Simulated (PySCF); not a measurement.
Excitations are Tamm–Dancoff values on a coarser integration grid. The basis has no diffuse functions, so Rydberg states are missing or too high.

C2H2O2, SMILES `O=C=CO` (charge 0, multiplicity 1)

Method: B3LYP-D3(BJ)/def2-TZVP (PySCF).

```
Property                                                      Result
--------------------------------------  ----------------------------
HOMO                                                        -6.53 eV
dipole moment                                                 2.09 D
LUMO                                                        -1.82 eV
HOMO–LUMO gap                                                4.72 eV
S1 excitation (TDA)                                          3.04 eV
S1 oscillator strength                                         0.000
T1 excitation (TDA)                                          2.60 eV
S1–T1 gap (TDA)                                              0.45 eV
vertical ionisation energy (Delta-SCF)                       9.32 eV
total energy                                            -227.9031 Ha
cost                                    very roughly 50 core-seconds
```

```xyz
6

O      2.1550    -0.3181     0.5626
C      1.0898    -0.0628     0.1756
C     -0.1106     0.2380    -0.2793
O     -1.1779    -0.6279    -0.0602
H     -0.2300     1.1048    -0.9162
H     -1.7368    -0.2620     0.6364
```
Charge 0, spin multiplicity 1.
